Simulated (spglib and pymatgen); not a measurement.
# Er(AlCu)6 in Immm

Space group Immm (No. 71); a = 4.9733 Å, b = 8.5182 Å, c = 8.6620 Å, α = β = γ = 90.00°

| atom | site | symmetry | x | y | z |
|---|---|---|---|---|---|
| Er | 2a | mmm | 0.0000 | 0.0000 | 0.0000 |
| Al | 4i | mm2 | 0.0000 | 0.0000 | 0.3487 |
| Al | 4g | m2m | 0.0000 | 0.3457 | 0.0000 |
| Al | 4j | mm2 | 0.5000 | 0.0000 | 0.2011 |
| Cu | 8k | -1 | 0.2500 | 0.2500 | 0.2500 |
| Cu | 4h | m2m | 0.5000 | 0.2291 | 0.0000 |

Task: List all atoms of the conventional cell.

Result: 26 atoms, in fractional coordinates:

```tsv
atom	x	y	z
Er	0.0000	0.0000	0.0000
Er	0.5000	0.5000	0.5000
Al	0.0000	0.0000	0.3487
Al	0.0000	0.0000	0.6513
Al	0.5000	0.5000	0.1513
Al	0.5000	0.5000	0.8487
Al	0.0000	0.3457	0.0000
Al	0.0000	0.6543	0.0000
Al	0.5000	0.1543	0.5000
Al	0.5000	0.8457	0.5000
Al	0.0000	0.5000	0.2989
Al	0.0000	0.5000	0.7011
Al	0.5000	0.0000	0.2011
Al	0.5000	0.0000	0.7989
Cu	0.2500	0.2500	0.2500
Cu	0.2500	0.2500	0.7500
Cu	0.2500	0.7500	0.2500
Cu	0.2500	0.7500	0.7500
Cu	0.7500	0.2500	0.2500
Cu	0.7500	0.2500	0.7500
Cu	0.7500	0.7500	0.2500
Cu	0.7500	0.7500	0.7500
Cu	0.0000	0.2709	0.5000
Cu	0.0000	0.7291	0.5000
Cu	0.5000	0.2291	0.0000
Cu	0.5000	0.7709	0.0000
```

The structure is the DFT-relaxed one (GGA, GGA+U or r2SCAN) of Materials Project entry mp-1225071. By spglib and pymatgen, symprec 0.01 Å.
